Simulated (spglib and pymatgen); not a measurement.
```yaml
crystal:
  lattice:
    - [5.53857, -3.73733, 0.00000]
    - [5.53857, 3.73733, 0.00000]
    - [0.00000, 0.00000, 7.59979]
  atoms:
    - { symbol: Pr, position: [0.00000, 0.00000, 0.00000] }
    - { symbol: Pr, position: [0.00000, 0.00000, 0.50000] }
    - { symbol: Pr, position: [0.08664, 0.46924, 0.75000] }
    - { symbol: Pr, position: [0.91336, 0.53076, 0.25000] }
    - { symbol: Pr, position: [0.46924, 0.08664, 0.25000] }
    - { symbol: Pr, position: [0.53076, 0.91336, 0.75000] }
    - { symbol: Os, position: [0.50000, 0.50000, 0.00000] }
    - { symbol: Os, position: [0.50000, 0.50000, 0.50000] }
    - { symbol: O, position: [0.41764, 0.58236, 0.75000] }
    - { symbol: O, position: [0.58236, 0.41764, 0.25000] }
    - { symbol: O, position: [0.89729, 0.84049, 0.75000] }
    - { symbol: O, position: [0.10271, 0.15951, 0.25000] }
    - { symbol: O, position: [0.84049, 0.89729, 0.25000] }
    - { symbol: O, position: [0.15951, 0.10271, 0.75000] }
    - { symbol: O, position: [0.80920, 0.44012, 0.95982] }
    - { symbol: O, position: [0.19080, 0.55988, 0.04018] }
    - { symbol: O, position: [0.19080, 0.55988, 0.45982] }
    - { symbol: O, position: [0.80920, 0.44012, 0.54018] }
    - { symbol: O, position: [0.44012, 0.80920, 0.04018] }
    - { symbol: O, position: [0.55988, 0.19080, 0.95982] }
    - { symbol: O, position: [0.55988, 0.19080, 0.54018] }
    - { symbol: O, position: [0.44012, 0.80920, 0.45982] }
```

Question: Give the reciprocal lattice vectors (with 2π) and the volume of the Brillouin zone.

Answer: rows in 1/Å:
```
 0.5672  -0.8406   0.0000
 0.5672   0.8406   0.0000
 0.0000   0.0000   0.8268
```

Zone volume 0.7884 Å⁻³.

Question: Reduce the Γ-centred 7×7×6 Monkhorst–Pack mesh by symmetry and time reversal: how many points are left?

Answer: 64 of 294.

Coordinates from mp-31354 of the Materials Project (computed, not measured). Analysis: spglib and pymatgen, 0.01 Å.
